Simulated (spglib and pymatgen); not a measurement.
Simulated powder pattern, Cu Kα, λ = 1.54184 Å (kinematic, ideal powder, no thermal factors, no anomalous dispersion; the 14 strongest lines at most, above 1 %, up to 2θ = 90°):

```json
[
 {"2θ (°)": "27.77", "I/Imax (%)": "16"},
 {"2θ (°)": "34.93", "I/Imax (%)": "43"},
 {"2θ (°)": "35.54", "I/Imax (%)": "79"},
 {"2θ (°)": "36.23", "I/Imax (%)": "45"},
 {"2θ (°)": "36.79", "I/Imax (%)": "100"},
 {"2θ (°)": "39.82", "I/Imax (%)": "31"},
 {"2θ (°)": "41.43", "I/Imax (%)": "82"},
 {"2θ (°)": "42.56", "I/Imax (%)": "55"},
 {"2θ (°)": "44.00", "I/Imax (%)": "57"},
 {"2θ (°)": "45.74", "I/Imax (%)": "31"},
 {"2θ (°)": "56.31", "I/Imax (%)": "23"},
 {"2θ (°)": "57.37", "I/Imax (%)": "16"},
 {"2θ (°)": "58.26", "I/Imax (%)": "18"},
 {"2θ (°)": "74.09", "I/Imax (%)": "17"}
]
```

### Question
To which candidate does the pattern belong?
A) ZrO2, P4₂/nmc, origin choice 1 (No. 137), a = b = 3.6002 Å, c = 5.2252 Å, α = β = γ = 90.00°
B) ZrCu, Pm-3m (No. 221), a = b = c = 3.2527 Å, α = β = γ = 90.00°
C) ZrCu, Cm (No. 8), a = 6.5628 Å, b = 8.2324 Å, c = 5.2693 Å, α = γ = 90.00°, β = 102.84°
D) ZrSi2, Cmcm (No. 63), a = 3.6835 Å, b = 14.8711 Å, c = 3.6732 Å, α = β = γ = 90.00°

### Answer
C, ZrCu, Cm (No. 8), a = 6.5628 Å, b = 8.2324 Å, c = 5.2693 Å, α = γ = 90.00°, β = 102.84°

Other candidates: ZrO2, DFT-relaxed, Materials Project mp-2574; ZrSi2, DFT-relaxed, Materials Project mp-1515; ZrCu, DFT-relaxed, Materials Project mp-2210.

Coordinates from mp-1080022 of the Materials Project (computed, not measured). By spglib and pymatgen, symprec 0.01 Å.
